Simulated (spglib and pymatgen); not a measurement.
# Sm$_{4}$(GeS$_{4}$)$_{3}$: a form to analyse

Space group R3c, hexagonal axes (No. 161); a = 19.308 Å, b = 19.308 Å, c = 7.903 Å, α = 90.00°, β = 90.00°, γ = 120.00°

```tsv
atom	site	symmetry	x	y	z
Sm	6a	3.	0.0000	0.0000	0.4953
Sm	18b	1	0.4324	0.1052	0.0430
Ge	18b	1	0.1989	0.0122	0.1575
S	18b	1	0.2271	0.3788	0.1586
S	18b	1	0.1231	0.0638	0.2449
S	18b	1	0.1140	0.2023	0.4993
S	18b	1	0.0632	0.3929	0.0260
```

### Question
List the spots of the zero-order Laue zone for the beam along [210].

### Answer
one of each Friedel pair, out to 0.43 1/Å (kinematic intensities, thin crystal, no double diffraction; above 0.5 % of the strongest):

```tsv
hkl	g (1/Å)	d (Å)	I (%)
1 -2 0	0.104	9.654	1.3
2 -4 0	0.207	4.827	10
3 -6 0	0.311	3.218	1.4
1 -2 3	0.393	2.541	36
1 -2 -3	0.393	2.541	36
4 -8 0	0.414	2.413	100
2 -4 3	0.432	2.312	4.5
2 -4 -3	0.432	2.312	4.5
```

Structure: Materials Project mp-1195802, relaxed with DFT. Worked out with spglib and pymatgen to 0.01 Å.
